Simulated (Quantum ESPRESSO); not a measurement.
**Quantum ESPRESSO run on CdSe (F-43m, 2 atoms in the cell): self-consistent single point**

Level of theory: LDA (PZ), GBRV 1.5 ultrasoft (LDA) pseudopotentials (plane waves; Quantum ESPRESSO).

Input as run:

```fortran
&control
   calculation = 'scf',
   prefix = 'pwscf',
   outdir = './out',
   pseudo_dir = './',
   tprnfor = .true.,
   tstress = .true.,
/
&system
   ibrav = 2,
   celldm(1) = 11.490007269,
   nat = 2,
   ntyp = 2,
   ecutwfc = 40,
   ecutrho = 200,
   occupations = 'smearing',
   smearing = 'fd',
   degauss = 0.000734986,
/
&electrons
   conv_thr = 1.0e-11,
/
ATOMIC_SPECIES
Cd   112.4140  cd_lda_v1.uspp.F.UPF
Se    78.9710  se_lda_v1.uspp.F.UPF
ATOMIC_POSITIONS alat
Cd    0.000000000    0.000000000    0.000000000
Se   -0.250000000    0.250000000    0.250000000
K_POINTS automatic
7 7 7  0 0 0
```

The program printed (abridged):

```
     G-vector sticks info
     --------------------
     sticks:   dense  smooth     PW     G-vecs:    dense   smooth      PW
     Sum         913     733    223                18149    12939    2133

     bravais-lattice index     =            2
     lattice parameter (alat)  =      11.4900  a.u.
     unit-cell volume          =     379.2285 (a.u.)^3
     number of atoms/cell      =            2
     number of atomic types    =            2
     number of electrons       =        18.00
     number of Kohn-Sham states=           13
     kinetic-energy cutoff     =      40.0000  Ry
     charge density cutoff     =     200.0000  Ry
     scf convergence threshold =      1.0E-11
     mixing beta               =       0.7000
     number of iterations used =            8  plain     mixing
     Exchange-correlation= SLA  PZ   NOGX NOGC
                           (   1   1   0   0   0   0   0)

     crystal axes: (cart. coord. in units of alat)
               a(1) = (  -0.500000   0.000000   0.500000 )
               a(2) = (   0.000000   0.500000   0.500000 )
               a(3) = (  -0.500000   0.500000   0.000000 )

     reciprocal axes: (cart. coord. in units 2 pi/alat)
               b(1) = ( -1.000000 -1.000000  1.000000 )
               b(2) = (  1.000000  1.000000  1.000000 )
               b(3) = ( -1.000000  1.000000 -1.000000 )

     ./cd_lda_v1.uspp.F.UPF
     Pseudo is Ultrasoft + core correction, Zval = 12.0
     Using radial grid of  889 points,  6 beta functions with:
     Q(r) pseudized with  6 coefficients,  rinner =    1.000   1.000   1.000
                                                       1.000   1.000

     ./se_lda_v1.uspp.F.UPF
     Pseudo is Ultrasoft + core correction, Zval =  6.0
     Using radial grid of  877 points,  6 beta functions with:
     Q(r) pseudized with  8 coefficients,  rinner =    1.300   1.300   1.300
                                                       1.300   1.300

     atomic species   valence    mass     pseudopotential
     Cd               12.00   112.41400     Cd( 1.00)
     Se                6.00    78.97100     Se( 1.00)

     24 Sym. Ops. (no inversion) found

   Cartesian axes

     site n.     atom                  positions (alat units)
         1        Cd     tau(   1) = (   0.0000000   0.0000000   0.0000000  )
         2        Se     tau(   2) = (  -0.2500000   0.2500000   0.2500000  )

     number of k points=    20  Fermi-Dirac smearing, width (Ry)=  0.0007
                       cart. coord. in units 2pi/alat
        k(    1) = (   0.0000000   0.0000000   0.0000000), wk =   0.0058309
        k(    2) = (  -0.1428571   0.1428571  -0.1428571), wk =   0.0466472
        k(    3) = (  -0.2857143   0.2857143  -0.2857143), wk =   0.0466472
   [... 17 lines left out ...]

     Dense  grid:    18149 G-vectors     FFT dimensions: (  40,  40,  40)

     Smooth grid:    12939 G-vectors     FFT dimensions: (  36,  36,  36)

     Initial potential from superposition of free atoms

     starting charge      17.4999, renormalised to      18.0000

     negative rho (up, down):  2.219E-02 0.000E+00

     Self-consistent Calculation

     iteration #  1     ecut=    40.00 Ry     beta= 0.70
     Davidson diagonalization with overlap
     ethr =  1.00E-02,  avg # of iterations =  3.4

     Threshold (ethr) on eigenvalues was too large:
     Diagonalizing with lowered threshold

     Davidson diagonalization with overlap
     ethr =  4.90E-04,  avg # of iterations =  1.9

     negative rho (up, down):  2.132E-02 0.000E+00

     total energy              =    -157.74649940 Ry
     estimated scf accuracy    <       0.08846182 Ry

     iteration #  2     ecut=    40.00 Ry     beta= 0.70
     Davidson diagonalization with overlap
     ethr =  4.91E-04,  avg # of iterations =  2.0

     negative rho (up, down):  2.193E-02 0.000E+00

     total energy              =    -157.77577084 Ry
     estimated scf accuracy    <       0.04753311 Ry

     iteration #  3     ecut=    40.00 Ry     beta= 0.70
     Davidson diagonalization with overlap
     ethr =  2.64E-04,  avg # of iterations =  2.2

     negative rho (up, down):  2.207E-02 0.000E+00

     total energy              =    -157.78543759 Ry
     estimated scf accuracy    <       0.00043481 Ry

   [... 7 blocks of this kind left out ...]

     iteration # 11     ecut=    40.00 Ry     beta= 0.70
     Davidson diagonalization with overlap
     ethr =  8.08E-12,  avg # of iterations =  2.2

     negative rho (up, down):  2.211E-02 0.000E+00

     total energy              =    -157.78565294 Ry
     estimated scf accuracy    <          3.6E-11 Ry

     iteration # 12     ecut=    40.00 Ry     beta= 0.70
     Davidson diagonalization with overlap
     ethr =  2.00E-13,  avg # of iterations =  6.0

     negative rho (up, down):  2.211E-02 0.000E+00

     End of self-consistent calculation

          k = 0.0000 0.0000 0.0000 (  1639 PWs)   bands (ev):

    -7.6906  -2.9008  -2.9008  -2.9008  -2.5179  -2.5179   5.0199   5.0199
     5.0199   5.3208  10.7923  10.7923  10.7923

          k =-0.1429 0.1429-0.1429 (  1612 PWs)   bands (ev):

    -7.6192  -2.8783  -2.8783  -2.8398  -2.5189  -2.5189   3.4965   4.8532
     4.8532   6.5439  10.5382  11.0505  11.0505

   [... 18 blocks of this kind left out ...]

     the Fermi energy is     5.1759 ev

!    total energy              =    -157.78565294 Ry
     estimated scf accuracy    <          7.2E-13 Ry
     smearing contrib. (-TS)   =      -0.00000000 Ry
     internal energy E=F+TS    =    -157.78565294 Ry

     The total energy is F=E-TS. E is the sum of the following terms:
     one-electron contribution =     -41.33012957 Ry
     hartree contribution      =      33.68730895 Ry
     xc contribution           =     -68.26699610 Ry
     ewald contribution        =     -81.87583623 Ry

     convergence has been achieved in  12 iterations

     negative rho (up, down):  2.211E-02 0.000E+00

     Forces acting on atoms (cartesian axes, Ry/au):

     atom    1 type  1   force =     0.00000000    0.00000000    0.00000000
     atom    2 type  2   force =     0.00000000    0.00000000    0.00000000

     Total force =     0.000000     Total SCF correction =     0.000000

     negative rho (up, down):  2.211E-02 0.000E+00
          total   stress  (Ry/bohr**3)                   (kbar)     P=      -18.79
  -0.00012775   0.00000000  -0.00000000          -18.79        0.00       -0.00
   0.00000000  -0.00012775  -0.00000000            0.00      -18.79       -0.00
   0.00000000  -0.00000000  -0.00012775            0.00       -0.00      -18.79

   JOB DONE.
```

The run converged in 12 iterations.

The starting cell has typed, rounded lattice constants, without a prior relaxation at this level. Its lattice was rescaled by up to half a per cent.
